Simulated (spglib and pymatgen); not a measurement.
## Ti2VS4: a form to analyse

Space group C2/m (No. 12); a = 12.946 Å, b = 3.447 Å, c = 6.065 Å, α = 90.00°, β = 116.74°, γ = 90.00°

| atom | site | symmetry | x | y | z |
|---|---|---|---|---|---|
| Ti | 4i | m | 0.2570 | 0.0000 | 0.2866 |
| V | 2a | 2/m | 0.0000 | 0.0000 | 0.0000 |
| S | 4i | m | 0.1169 | 0.0000 | 0.4481 |
| S | 4i | m | 0.3661 | 0.0000 | 0.0238 |

### Question
List the strongest reflections for Cu Kα radiation (λ = 1.54184 Å).

### Answer
Simulated powder pattern, Cu Kα, λ = 1.54184 Å (kinematic, ideal powder, no thermal factors, no anomalous dispersion; the 30 strongest lines at most, above 1 %, up to 2θ = 90°):

```
2θ (°)  I/Imax (%)        hkl
------  ----------  ---------
15.33           33      (200)
16.36           14      (001)
16.65           49   (-2 0 1)
26.99           20      (110)
27.16           11      (201)
27.68          8.8   (-4 0 1)
29.46           18   (-2 0 2)
29.81           33   (-1 1 1)
33.08           15      (002)
33.54          100      (111)
33.66           53   (-4 0 2)
33.83           20   (-3 1 1)
34.92           23      (310)
40.50           16   (-3 1 2)
42.77           37      (202)
43.26           84      (311)
43.72           40   (-6 0 2)
43.73           85   (-5 1 1)
45.98           18      (112)
50.55           11      (003)
52.48           72   (-3 1 3)
53.14           39      (020)
57.09           19   (-7 1 1)
64.39           13   (-4 2 2)
64.48           18      (800)
70.49           14      (222)
71.17           16   (-6 2 2)
86.74           12      (513)
88.23           15      (820)
88.68           16  (-11 1 3)
```

The structure is the DFT-relaxed one (GGA, GGA+U or r2SCAN) of Materials Project entry mp-1025368. (spglib and pymatgen; tolerance 0.01 Å.)
